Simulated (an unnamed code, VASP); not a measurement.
## Co3SiB: VASP beside the unnamed code

Wanted: the spread between two codes on one cell, functional and k mesh. The cell is taken from a series of runs on this material, whose earlier steps may have relaxed, scaled, displaced or heated it; both programs get it as it stands.

Program: the unnamed code. Level of theory: plane waves, with VASP 6.6.1 beside it; PBEsol. Results are calculated unless marked as measured.

**1. Set-up**

The structure is cubic, space group Pm-3m (No. 221). The conventional cell has a = 3.684 Å, b = 3.684 Å, c = 3.684 Å, α = 90.00°, β = 90.00°, γ = 90.00°. Nearest to Co lie 2 B at 1.84 Å and 8 Co at 2.60 Å and 4 Si at 2.60 Å. Nearest to Si lie 12 Co at 2.60 Å. B has 6 Co at 1.84 Å nearest. As first built, before any earlier steps moved the atoms or strained the cell (in the runner's words): invented: Mn3GeC (Pm-3m) with Co for Mn, Si for Ge, B for C. Farther neighbours are not listed.

**2. The unnamed code: relaxation of cell and atoms, PBEsol**

The unnamed code runs on its default PAW (the set named soft_2) files.

The relaxed volume is the usual yardstick between codes: in a stiff, nearly cubic crystal its relative difference is about their pressure difference at one cell divided by the bulk modulus.

input.yaml

```yaml
crystal:
  lattice:
    - [3.68391173, 0.0, 0.0]
    - [0.0, 3.68391173, 0.0]
    - [0.0, 0.0, 3.68391173]
  atoms:
    - { symbol: Co, position: [0.5, 0.0, 0.5], spin: 2.0 }
    - { symbol: Co, position: [0.0, 0.5, 0.5], spin: 2.0 }
    - { symbol: Co, position: [0.5, 0.5, 0.0], spin: 2.0 }
    - { symbol: Si, position: [0.0, 0.0, 0.0] }
    - { symbol: B, position: [0.5, 0.5, 0.5] }
magnetization:
  spin_polarized: true
kpoints:
  mp_grid: { grid: [10, 10, 10] }
hamiltonian:
  xc: pbesol
scf:
  occupations: { method: fermi_dirac, width: 0.1 }
  lower_state_search: "off"
relax:
  adjacent_minimum: "off"
  f_tol: 0.01
  max_steps: 60
  cell: {}
```

Run with:

```console
$ dft run input.yaml --threads 2 --pin off --max-ram 5120MiB --backend cpu --events-out ev --progress --plain --runs-dir out
```

Numbers of over 12 decimals in the logs are rounded to 6 here.

Output:

```text
Engine: dft, aarch64-unknown-linux-gnu
Pseudopotentials: kind: paw
Pseudopotential: Co, paw, valence charge 17, recommended cutoff 420 eV (normal), Co.paw
Pseudopotential: Si, paw, valence charge 4, recommended cutoff 420 eV (normal), Si.paw
Pseudopotential: B, paw, valence charge 3, recommended cutoff 420 eV (normal), B.paw
Functional definition: PBEsol
  exchange = pbesol_x
  correlation = pbesol_c
Crystal: 5 atoms, lattice volume = 49.995 Å³
Basis set: ecut = 420 eV, 949 PW (Γ), exchange–correlation on 50×50×50 points (8 copies of the dense FFT grid, shifted against one another)
Bands: 39, of which v1, the nominal top of the filled ones, is band 29 counted from 1 (28 counted from 0)
Symmetry: 48 space group operations
Space group: Pm-3m (ITA 221), of the structure as read, at distance tolerance 3.7e-5 Å
Magnetic group: BNS 221.92 (UNI 1594), of the structure as read, at distance tolerance 3.7e-5 Å
k-points: 56 of 1000
Non-local potential: Co, projectors of the file, l = 0: 3, l = 1: 2, l = 2: 3, l = 3: 1
Non-local potential: Si, projectors of the file, l = 0: 2, l = 1: 2, l = 2: 2
Non-local potential: B, projectors of the file, l = 0: 2, l = 1: 2, l = 2: 1
PAW form: soft (Blöchl's): semilocal exchange-correlation on the pseudo side does not see the compensation charge
PAW frozen core: Co, regenerated for the run's functional, and the local potential with it (the file was generated under x = pbe(κ = 0.804, μ = 0.219515), c = pbe(β = 0.066725))
PAW frozen core: Si, regenerated for the run's functional, and the local potential with it (the file was generated under x = pbe(κ = 0.804, μ = 0.219515), c = pbe(β = 0.066725))
PAW frozen core: B, regenerated for the run's functional, and the local potential with it (the file was generated under x = pbe(κ = 0.804, μ = 0.219515), c = pbe(β = 0.066725))
PAW one-centre angular grid: Co, 590 points (default); XC on 64 Gauss nodes
PAW one-centre angular grid: Si, 110 points (default); XC on 64 Gauss nodes
PAW one-centre angular grid: B, 110 points (default); XC on 64 Gauss nodes
Initial density: superposition of atomic densities (chi_scale 0.1, normalization cell)
Starting moments: Σ|m| = 6 μB on 3 of 5 sites
Initial wavefunctions: pseudopotential atomic-orbital guess
Functional: x = pbesol(κ = 0.804, μ = 0.123457), c = pbesol(β = 0.046)
SCF iter   1: F=—  HF=-16055.675031 eV  |F-HF|=—  |Δ(HF+E_count)|=         —  Δρ=1.00e-1 (↑1.00e-1 ↓8.70e-2)  dr2=9.22e0  dr2_m=3.08e0  M=2.941 μB ∫|m|=3.431 μB  β_m=0.30  ethr=3.10e-3  ⟨swp⟩=5.8  Hψ=15590  notcnv=0
preconditioner: auto → Kerker (q_TF=auto, 2.797 Å⁻¹)  [metal: Δε(μ)=0.006 eV  Ē_g=8.856 eV  σ=0.100 eV  W_gap=0.02  n_scr=18 (ndim 8)  ℏωp=30.6 eV  f_vac=0.000  D(μ)=4.32/eV (n_scr^D=56)]
spin=Collinear: Kerker preconditioning applied to the charge; magnetization (m = ρ↑ − ρ↓) channel mixes plain (no charge-response kernel on spin).
SCF iter   2: F=—  HF=-16054.751139 eV  |F-HF|=—  |Δ(HF+E_count)|=   9.24e-1  Δρ=7.98e-2 (↑7.68e-2 ↓7.98e-2)  dr2=4.87e0  dr2_m=2.37e0  M=2.568 μB ∫|m|=3.107 μB  β_m=0.30  ethr=3.10e-3  ⟨swp⟩=2.2  Hψ=6075  notcnv=0  defer=187
SCF iter   3: F=—  HF=-16053.666972 eV  |F-HF|=—  |Δ(HF+E_count)|=    1.08e0  Δρ=6.07e-2 (↑6.07e-2 ↓6.00e-2)  dr2=2.59e-1  dr2_m=1.64e0  M=2.337 μB ∫|m|=2.901 μB  β_m=0.30  ethr=3.10e-3  ⟨swp⟩=3.1  Hψ=7882  notcnv=0  defer=187
SCF iter   4: F=—  HF=-16053.735556 eV  |F-HF|=—  |Δ(HF+E_count)|=   6.86e-2  Δρ=5.22e-2 (↑4.83e-2 ↓5.22e-2)  dr2=8.47e-2  dr2_m=1.14e0  M=2.157 μB ∫|m|=2.713 μB  β_m=0.30  ethr=4.47e-4  ⟨swp⟩=2.2  Hψ=6063  notcnv=0  defer=227
SCF iter   5: F=—  HF=-16053.781654 eV  |F-HF|=—  |Δ(HF+E_count)|=   4.61e-2  Δρ=4.24e-2 (↑4.24e-2 ↓3.94e-2)  dr2=5.33e-3  dr2_m=7.64e-1  M=2.036 μB ∫|m|=2.572 μB  β_m=0.30  ethr=1.46e-4  ⟨swp⟩=2.0  Hψ=6938  notcnv=0  defer=227
SCF iter   6: F=—  HF=-16053.838476 eV  |F-HF|=—  |Δ(HF+E_count)|=   5.68e-2  Δρ=3.59e-2 (↑3.59e-2 ↓3.34e-2)  dr2=3.25e-3  dr2_m=5.49e-1  M=1.915 μB ∫|m|=2.426 μB  β_m=0.30  ethr=9.19e-6  ⟨swp⟩=2.2  Hψ=6168  notcnv=0  defer=227
SCF iter   7: F=—  HF=-16053.877364 eV  |F-HF|=—  |Δ(HF+E_count)|=   3.89e-2  Δρ=3.04e-2 (↑3.04e-2 ↓2.80e-2)  dr2=3.76e-3  dr2_m=3.90e-1  M=1.820 μB ∫|m|=2.304 μB  β_m=0.30  ethr=5.61e-6  ⟨swp⟩=2.0  Hψ=7747  notcnv=0  defer=227
SCF iter   8: F=—  HF=-16053.902558 eV  |F-HF|=—  |Δ(HF+E_count)|=   2.52e-2  Δρ=2.59e-2 (↑2.59e-2 ↓2.58e-2)  dr2=7.90e-5  dr2_m=3.06e-1  M=1.710 μB ∫|m|=2.173 μB  β_m=0.30  ethr=5.61e-6  ⟨swp⟩=2.0  Hψ=5806  notcnv=0  defer=227
Mixer restart at iter 8: flushing history
spin-set hold released at iteration 8 (site moments contracting): the magnetisation degrees of freedom join the quasi-Newton model from the next iteration; the mixer history was flushed
[...]
SCF iter  16: F=—  HF=-16054.040217 eV  |F-HF|=—  |Δ(HF+E_count)|=   3.06e-5  Δρ=6.78e-5 (↑3.47e-5 ↓6.78e-5)  dr2=4.60e-7  dr2_m=1.16e-6  M=0.004 μB ∫|m|=0.005 μB  β_m=0.96  ethr=3.74e-8  ⟨swp⟩=2.0  Hψ=7438  notcnv=0  defer=221
SCF iter  17: F=—  HF=-16054.040218 eV  |F-HF|=—  |Δ(HF+E_count)|=   9.17e-7  Δρ=2.47e-5 (↑1.70e-5 ↓2.47e-5)  dr2=4.25e-7  dr2_m=7.05e-8  M=-0.000 μB ∫|m|=0.000 μB  β_m=0.98  ethr=7.93e-10  ⟨swp⟩=2.2  Hψ=6857  notcnv=0  defer=221
[...]
greatest PAW one-centre occupation: 1.001 electrons in one spin orbital (limit 2), on the Co atom at site 1 (counted from 0), in its partial waves of l = 1
relax step   1: F+E_penalty+E_count = -16054.04021781 eV  Δ(F+E_penalty+E_count) = +0.000e0 eV  max|allowed force component| = 3.967e-28 eV/Å  Δτ_max = 0.0000 Å  P = +0.032 GPa  Ω = 49.995 Å³  (20 SCF iters, dr2 threshold 1.00e-7 eV, accepted)
Initial density: handed on by an earlier stage of this run
Starting moments: Σ|m| = 6 μB on 3 of 5 sites; this step starts from the density that it was given
Initial wavefunctions: pseudopotential atomic-orbital guess (no wavefunctions were taken with the density)
iter 1 solved again at ethr=1.50e-7 eV; its pass at ethr=3.10e-3 eV (dr2=8.68e-5 eV) is discarded
SCF iter   1: F=—  HF=-16054.040214 eV  |F-HF|=—  |Δ(HF+E_count)|=         —  Δρ=5.82e-7 (↑5.82e-7 ↓5.63e-7)  dr2=3.50e-10  dr2_m=4.49e-12  M=-0.000 μB ∫|m|=0.000 μB  β_m=0.30  ethr=1.50e-7  ⟨swp⟩=3.1  Hψ=27145  notcnv=0
eigensolver tolerance schedule: the retry pair's looser diagonalisation over-reported the residual by 248102.51 of it (diagonalisation noise at an unbounded share of the residual, at the tolerance the schedule requests for it); recorded, not acted on — ethr = c·dr2/N_el stays at c = 1.0e-1
preconditioner: auto → Kerker (q_TF=auto, 2.797 Å⁻¹)  [metal: Δε(μ)=0.015 eV  Ē_g=8.364 eV  σ=0.100 eV  W_gap=0.04  n_scr=18 (ndim 8)  ℏωp=30.6 eV  f_vac=0.000  D(μ)=3.16/eV (n_scr^D=26)]
spin=Collinear: Kerker preconditioning applied to the charge; magnetization (m = ρ↑ − ρ↓) channel mixes plain (no charge-response kernel on spin).
SCF iter   2: F=—  HF=-16054.040218 eV  |F-HF|=—  |Δ(HF+E_count)|=   3.87e-6  Δρ=5.58e-7 (↑5.58e-7 ↓5.56e-7)  dr2=4.02e-10  dr2_m=2.66e-12  M=-0.000 μB ∫|m|=0.000 μB  β_m=0.30  ethr=1.00e-12  ⟨swp⟩=3.9  Hψ=12184  notcnv=0
SCF iter   3: F=—  HF=-16054.040218 eV  |F-HF|=—  |Δ(HF+E_count)|=  3.82e-11  Δρ=2.68e-7 (↑2.67e-7 ↓2.68e-7)  dr2=9.44e-11  dr2_m=2.09e-12  M=-0.000 μB ∫|m|=0.000 μB  β_m=0.54  ethr=1.00e-12  ⟨swp⟩=1.0  Hψ=4368  notcnv=0
SCF iter   4: F=-16054.040218 eV  HF=-16054.040218 eV  |F-HF|=1.46e-11  |Δ(HF+E_count)|=  1.09e-11  Δρ=1.45e-7 (↑1.45e-7 ↓1.42e-7)  dr2=2.68e-11  dr2_m=7.25e-13  M=0.000 μB ∫|m|=0.000 μB  ethr=1.00e-12  ⟨swp⟩=3.1  Hψ=11383  notcnv=0
the starting moments were not kept: the SCF closed with an absolute magnetisation of 1.0e-6 μB, where they sum to 6 μB in size (3 sites). That is at most 0.1 of that sum. Measured as dr2_m measures the in/out step, that magnetisation stands 2.8e-13 eV from none, at or under the dr2_threshold of 5.0e-11 eV: it is no larger than a step whose dr2_m would equal this threshold.
SCF 2 converged in 4 iterations: F = -16054.040218 eV  dr2 = 2.68e-11
  greatest PAW one-centre occupation: 1.001 electrons in one spin orbital (limit 2), on the Co atom at site 2 (counted from 0), in its partial waves of l = 1
relax step   2: F+E_penalty+E_count = -16054.04021781 eV  Δ(F+E_penalty+E_count) = -8.913e-11 eV  max|allowed force component| = 3.878e-28 eV/Å  Δτ_max = 0.0000 Å  P = +0.032 GPa  Ω = 49.995 Å³  stress off target by 3.16e-2 GPa  SCF on the basis re-selected at this cell (its energy is not comparable with the rows above)  (4 SCF iters)
basis re-selected at this cell: Δ(F+E_penalty+E_count) = -8.913e-11 eV, ΔP = +0.000 GPa vs the last step (what re-selecting the basis moved, of the pressure what is left beyond the Pulay correction that the steps carried, after the strain that the cell walked since its last selection, with what the two solves' SCF thresholds leave and, on support functions, any second-order correction that the steps lacked; it is no  [...]
SCF converged after 4 iterations
Magnetization: 0.0000 μB (29.0000 up, 29.0000 down)
Absolute magnetization: 0.0000 μB (∫|ρ↑−ρ↓|, with the PAW one-centre terms)
Spin contamination: 0.0000 ħ² per cell (⟨S²⟩ above its minimum at these occupations)
Per-site moments (μB) at R_I (Å): [(1.1886108146987016e-7, 0.759807), (1.1886108160966479e-7, 0.759807), (1.1886108137080674e-7, 0.759807), (-2.6485125045895297e-7, 1.074529), (-1.5084709598025986e-8, 0.759807)]
Free energy (F): -16054.040218 eV
Harris-Foulkes:  -16054.040218 eV  (|F-HF|=1.46e-11)
Internal energy: -16053.930810 eV  (E = F + TS)
E sigma→0 (E₀):  -16053.985514 eV
Entropy (-TS):   -0.109407 eV (-21.881 meV/atom)
Fermi energy:    16.803881 eV
--- Per-component energies (eV) ---
  E_band       = -761.028820
  E_kinetic    = 1466.251695
  E_local      = -10264.312417  (includes V_loc(G=0)·N_el)
  E_nonlocal   = 1412.653220
  E_hartree    = 4404.287202
  E_xc         = -564.490937
  E_vxc        = -704.651610  (∫ρ·V_xc dr)
  E_paw        = -5029.003490  (= ΣΔE_a)
  E_vpaw       = -1479.544889  (= ΣTr[D̂ρ^β])
  E_aug_tail   = 0.000135  (compensation charges beyond the density's cutoff)
  E_ewald      = -7479.927748
  E_core_change = 0.611529  (= ΣΔE_core)
  E_smearing   = -0.109407  (= −TS)
  E_closure    = -0.000000  (closes the sum)
  Σ components = -16054.040218   (vs F -16054.040218, Δ=0.00e0)
--- Forces (eV/Å), atoms counted from 1 ---
  atom   1  Co     0.00000000    -0.00000000    -0.00000000
  atom   2  Co     0.00000000     0.00000000     0.00000000
  atom   3  Co     0.00000000    -0.00000000     0.00000000
  atom   4  Si    -0.00000000     0.00000000     0.00000000
  atom   5  B     -0.00000000     0.00000000    -0.00000000
  max |Σ_I F_I| component: 1.87e-27 eV/Å
--- Stress (GPa, compression-positive) ---
        0.031578       0.000000       0.000000
        0.000000       0.031578       0.000000
        0.000000       0.000000       0.031578
  P = ⅓ Tr σ = 0.0316 GPa (0.316 kbar)
--- Relaxed structure (1 steps of the walk, 1 accepted, 1 SCFs on fresh bases) ---
  F+E_penalty+E_count = -16054.04021781 eV   max|allowed force component| = 3.878e-28 eV/Å   (the final SCF, on the basis selected at the relaxed cell)
  cell:  # Å, volume = 49.9951 Å³
    - [3.68391173, 0.0, 0.0]
    - [0.0, 3.68391173, 0.0]
    - [0.0, 0.0, 3.68391173]
  atoms:
    - { symbol: Co, position: [0.500000, 0.0, 0.500000] }
    - { symbol: Co, position: [0.0, 0.500000, 0.500000] }
    - { symbol: Co, position: [0.500000, 0.500000, 0.0] }
    - { symbol: Si, position: [0.0, 0.0, 0.0] }
    - { symbol: B, position: [0.500000, 0.500000, 0.500000] }
```

Elapsed: 19 s, on 2 threads of Arm Neoverse V1, shared host; peak memory 0.45 GiB.

(Continued in part 2 of 2.)

[Lines on the potential files, build, host, timing and source positions are cut from VASP's logs without a mark.]

[Logs are printed without paths, hosts, clocks, repeated set-up lines and the standing remarks that a program may print on its own settings, such as how far it seeks lower states.]

[Hosts, paths, dates, database ids (printed as entryN), source tags and the programs' standing remarks are cut or masked in the printed files.]

[VASP runs that did not converge can be left out without a line of their own.]
